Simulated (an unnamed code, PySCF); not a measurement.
Reaction (SMILES): FC(F)F → F[CH]F + F atom (the C-F bond at the site shown breaks; other sites are not compared here)
Geometries: B3LYP-D3(BJ)/def2-TZVP minima from the unnamed code.

Quantity: bond dissociation energy (electronic energy difference), in kJ/mol. Correlated levels leave the core frozen unless marked. Open shells are spin-unrestricted. No spin-orbit coupling. Non-relativistic. Basis-set limits of correlation are two-point, X^-3; Hartree-Fock from the larger set. [CCSD(T)-MP2]/basis is that difference in the basis named.

RI-MP2/CBS(aug-cc-pVTZ,aug-cc-pVQZ)+[CCSD(T)-MP2]/aug-cc-pVTZ (unnamed code) gives 548.7 kJ/mol.

**Question.** Another calculation gave 536.4 kJ/mol. Which level was it?
(A) B3LYP/def2-TZVPD (unnamed code)
(B) MN15/def2-TZVPD (PySCF)
(C) B97M-V/def2-TZVPD (unnamed code)
(D) SVWN5/def2-TZVPD (unnamed code)

**Answer.** C, B97M-V/def2-TZVPD (unnamed code). The others give 649.9 (SVWN5), 518.0 (B3LYP), 548.2 (MN15) kJ/mol.
